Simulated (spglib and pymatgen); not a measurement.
Space group I4/mmm (No. 139); a = 3.9306 Å, b = 3.9306 Å, c = 15.7924 Å, α = 90.00°, β = 90.00°, γ = 90.00°

```tsv
atom	site	symmetry	x	y	z
Mg	4e	4mm	0.0000	0.0000	0.1236
Pd	4c	mmm.	0.0000	0.5000	0.0000
Pd	4d	-4m2	0.0000	0.5000	0.2500
Pd	4e	4mm	0.0000	0.0000	0.3747
```

**Question.** Compute the powder pattern for Cu Kα1 radiation (λ = 1.54056 Å).

**Answer.** Simulated powder pattern, Cu Kα1, λ = 1.54056 Å (kinematic, ideal powder, no thermal factors, no anomalous dispersion; the 30 strongest lines at most, above 1 %, up to 2θ = 90°):

```csv
2θ (°),d (Å),I/Imax (%),hkl
22.50,3.948,6.3,(004)
23.30,3.814,11,(101)
28.31,3.150,7.3,(103)
32.18,2.779,5.1,(110)
36.46,2.462,3.4,(105)
39.62,2.273,100,(114)
45.93,1.974,16,(008)
46.15,1.965,32,(200)
46.37,1.957,1.9,(107)
51.93,1.759,2.4,(204)
52.32,1.747,2.4,(211)
55.03,1.667,2.1,(213)
57.19,1.609,1.8,(118)
60.20,1.536,1.4,(215)
67.15,1.393,19,(208)
67.32,1.390,9.6,(220)
67.49,1.387,1.2,(217)
80.72,1.189,11,(1 1 12)
81.04,1.186,23,(314)
85.35,1.136,10,(228)
```

Coordinates from mp-12742 of the Materials Project (computed, not measured). (spglib and pymatgen; tolerance 0.01 Å.)
